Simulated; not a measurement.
Worked example: self-consistent single point of TiAl (P4mm, 2 atoms in the cell) in the unnamed code.

Computed with PBE, PAW files (plane waves; the unnamed code).

```
TiAl
1.0
    2.84415     0.00000     0.00000
    0.00000     2.84415     0.00000
    0.00000     0.00000     4.09035
Ti Al
1 1
Direct
  0.00000   0.00000   0.01222
  0.50000   0.50000   0.50000
```

Reference input (self-consistent single point, DFT, PBE, plane waves, PAW files): basis.ecutwfc = 30.9 Ry; kpoints.mp_grid.grid = 12 12 8; hamiltonian.xc = pbe; hamiltonian.pseudopotentials = {kind: paw} (the program's default PAW files); scf.occupations.method = gaussian; scf.occupations.width = 0.0073 Ry. This run's input differs from it in these lines:

Input for the unnamed code:
```diff
@@ -12,3 +12,3 @@
   mp_grid:
-    grid: [12, 12, 8]
+    grid: [20, 20, 13]
 hamiltonian:
@@ -20,4 +20,4 @@
   occupations:
-    method: gaussian
-    width: 0.0073 Ry
+    method: cold
+    width: 0.0147 Ry
 output:
```

Output, abridged:

```
SCF iter   1: F=—  HF=-3038.185369 eV  |F-HF|=—  |Δ(HF+E_count)|=         —  Δρ=4.27e-2  dr2=5.96e-1  ethr=3.10e-3  ⟨swp⟩=4.9  Hψ=27711  notcnv=0
all-band conjugate gradients solve this SCF's bands
preconditioner: auto → none
SCF iter   2: F=—  HF=-3038.050830 eV  |F-HF|=—  |Δ(HF+E_count)|=   1.35e-1  S|Δr|=    0.00e0  Δρ=2.31e-2  dr2=2.09e-1  ethr=3.10e-3  ⟨swp⟩=2.0  Hψ=11126  notcnv=0  defer=30
   [... lines left out ...]
SCF iter   7: F=—  HF=-3037.969094 eV  |F-HF|=—  |Δ(HF+E_count)|=   2.20e-5  S|Δr|=    0.00e0  Δρ=1.51e-5  dr2=8.46e-8  ethr=6.67e-10  ⟨swp⟩=3.2  Hψ=20300  notcnv=0
SCF iter   8: F=-3037.969094 eV  HF=-3037.969094 eV  |F-HF|=1.77e-10  |Δ(HF+E_count)|=   1.10e-8  S|Δr|=    0.00e0  Δρ=1.66e-6  dr2=7.67e-10  ethr=5.64e-10  ⟨swp⟩=2.1  Hψ=18351  notcnv=0
the search or the solves at the SCF's close seem to have found levels that the self-consistency loop had missed (the run counts 1) …
SCF 1 converged in 8 iterations: F = -3037.969094 eV  dr2 = 7.67e-10
Stability not checked (fill_not_monotonic)
Free energy (F): -3037.969094 eV
Internal energy: -3037.974340 eV  (E = F + TS)
E sigma→0 (E₀):  -3037.970842 eV
Entropy (-TS):   0.005246 eV (2.623 meV/atom)
Fermi energy:    10.677028 eV
--- Forces (eV/Å), atoms counted from 1 ---
  atom   1  Ti     0.00000000     0.00000000    -0.26441057
  atom   2  Al    -0.00000000     0.00000000     0.26439809
--- Stress (GPa, compression-positive) ---
       -2.112901       0.000000      -0.000000
        0.000000      -2.112901       0.000000
       -0.000000       0.000000      -1.820119
  P = ⅓ Tr σ = -2.0153 GPa (-20.153 kbar)
  The stress holds the Pulay correction. Without it, at fixed plane waves, as pw.x and ABINIT print it: P = -2.0573 GPa
```

The run converged in 8 iterations. Against the reference run the free energy goes up by 4.3 meV/atom, the pressure hardly changes (-1.98 to -2.02 GPa) and the largest force goes from 0.273 to 0.264 eV/Å.

The starting cell has typed, rounded lattice constants, without a prior relaxation at this level. Its lattice was rescaled by up to half a per cent. One atom was moved a little off its site on purpose. Spin polarisation is off. The unnamed code's pressure includes its estimate of the finite-basis (Pulay) stress.
